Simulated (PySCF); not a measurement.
C₃H₈O, charge -1, doublet, at the geometry of the source list (a state made from the parent by changing its charge; the spin is typed, not shown lowest) (in this run its highest filled SCF level lies above zero, so its values depend strongly on the basis, on diffuse functions most of all), with bond 10-3 at 1.6 times its length. Base run: PySCF with DF-CAMB3LYP/pcseg-1.

Here is a job for PySCF.
```python
from pyscf import gto, scf, dft

mol = gto.M(
    atom='''
C    -1.077100    0.685900   -0.085300
C    -0.007300   -0.395100   -0.243900
C     1.376400    0.137500    0.109500
O    -0.259000   -1.496600    0.611100
H    -0.855000    1.529400   -0.732400
H    -1.103200    1.028800    0.946000
H    -2.059500    0.297200   -0.348900
H    -0.003800   -0.743100   -1.292200
H     1.383000    0.471700    1.142900
H     2.553680   -1.126980   -0.069380
H     1.638800    0.967000   -0.540300
H    -1.145400   -1.830100    0.435900
''',
    basis='pcseg-1',
    charge=-1,
    spin=1,
    verbose=4,
)

mf = dft.UKS(mol)
mf.xc = 'camb3lyp'
mf = mf.density_fit(auxbasis='def2-universal-jkfit')
mf.kernel()
```

The base run was repeated with changes; each row names its change, and settings that it needs were set with it.

| change | ΔE vs base (µEh) | SCF cycles | <S^2> | outcome |
|---|---|---|---|---|
| base | 0.0 | 12 | 0.754 | converged |
| level_shift = 0.1 (with mf.max_cycle = 100) | 0.0 | 18 | 0.754 | converged |
| init_guess = 1e | 0.0 | 28 | 0.754 | converged |
| diis = off (with mf.max_cycle = 100) | - | 100 | - | not converged |
| conv_tol = 1e-7 | 0.0 | 10 | 0.754 | converged |
| diis = off; damp = 0.6 (with mf.diis_start_cycle = 200; with mf.max_cycle = 150) | 0.0 | 34 | 0.754 | converged |
| init_guess = atom | 0.0 | 15 | 0.754 | converged |
| conv_tol = 1e-4 | 2.0 | 6 | 0.754 | converged |
| conv_tol = 1e-6 | 0.0 | 9 | 0.754 | converged |
| diis_space = 12 | 0.0 | 12 | 0.754 | converged |
| init_guess = vsap | 0.0 | 17 | 0.754 | converged |
| diis_space = 20 | 0.0 | 12 | 0.754 | converged |
| damp = 0.5; diis_start_cycle = 5 | 0.0 | 14 | 0.754 | converged |

Open shells are given as the SCF converged; they aren't shown to be the lowest states, and a large step between rows can be another state.
